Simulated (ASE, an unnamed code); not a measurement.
One thermal frame of Si (diamond structure), cell Si64, with the crystal as the starting point [in the CHGNet run: it stayed crystalline; mean temperature 300 K (target 300 K); density 2.23 g/cm³, volume +5 % from the start crystal's], 300 K, computed in the unnamed code (plane waves, PAW) at several levels on the same positions and k-sampling (Γ only); no spin polarisation or spin-orbit coupling.

The frame comes from MD with CHGNet (ASE). The base level is PBE (cutoff 420 eV), whose static pressure on this k-sampling is -0.9 GPa. On the run's last frame a denser k-mesh moved the forces by 0.033 eV/Å rms, the static pressure by -0.64 GPa and the free energy by -102 meV/atom, which is about how far such values are converged. CHGNet's forces on these frames are only 0.50 times the DFT ones, so the atoms are displaced more than DFT's own dynamics would at this temperature. That check is the base level's. Differences between levels on one k-sampling err less than the absolute values. Cutoffs of the other levels: 500 eV for r2SCAN, the files' default (420 eV for most) otherwise. Volume per atom 20.95 Å³.

```csv
level,static pressure less the base's (GPa),rms force change from the base (eV/Å),gap at the supercell's Γ (eV),cost
PBE,0,0,0.47,(base)
r2SCAN,[?],[?],0.65,about 90 core-seconds (a rough figure)
```

### Question
Fill in the missing entries.

### Answer

- r2SCAN, static pressure less the base's (GPa): -1.4
- r2SCAN, rms force change from the base (eV/Å): 0.04

The unnamed code is a quantum-chemistry and plane-wave program.
